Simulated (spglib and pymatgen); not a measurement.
**Ta₃AlCr₈ in P3m1**

Space group P3m1 (No. 156); a = 4.8640 Å, b = 4.8640 Å, c = 7.9909 Å, α = 90.00°, β = 90.00°, γ = 120.00°

```tsv
atom	site	symmetry	x	y	z
Ta	1a	3m.	0.0000	0.0000	0.4413
Ta	1a	3m.	0.0000	0.0000	0.0609
Ta	1b	3m.	0.3333	0.6667	0.9367
Al	1b	3m.	0.3333	0.6667	0.5634
Cr	1c	3m.	0.6667	0.3333	0.4998
Cr	1c	3m.	0.6667	0.3333	0.9991
Cr	3d	.m.	0.3281	0.1641	0.7483
Cr	3d	.m.	0.0078	0.5039	0.2513
```

Do the factor-group analysis of the Γ-point phonons.

Point group 3m, 12 atoms in the primitive cell, 36 modes. Γ = 10A1 + 2A2 + 12E. Acoustic: A1 + E. IR active: 9A1 + 11E. Raman active: 9A1 + 11E. Silent: 2A2. (Labels as in phonopy's character tables, standard setting.)

State what symmetry allows for the dielectric, piezoelectric and elastic tensors.


```
Item                                                                                                   Value
------------------------  ----------------------------------------------------------------------------------
Point group                                                                                               3m
Centre of inversion                                                                                       no
Chiral (Sohncke) group                                                                                    no
Spontaneous polarisation                                                               allowed, components z
Dielectric tensor                                                      2 independent; non-zero ε11, ε22, ε33
Piezoelectric tensor                          4 independent; non-zero d15, d16, d21, d22, d24, d31, d32, d33
Elastic tensor            6 independent; non-zero C11, C12, C13, C14, C22, C23, C24, C33, C44, C55, C56, C66
```

(Cartesian frame: a along x, b in the xy plane; Voigt indices.)

The structure is the DFT-relaxed one (GGA, GGA+U or r2SCAN) of Materials Project entry mp-1218061. Worked out with spglib and pymatgen to 0.01 Å.
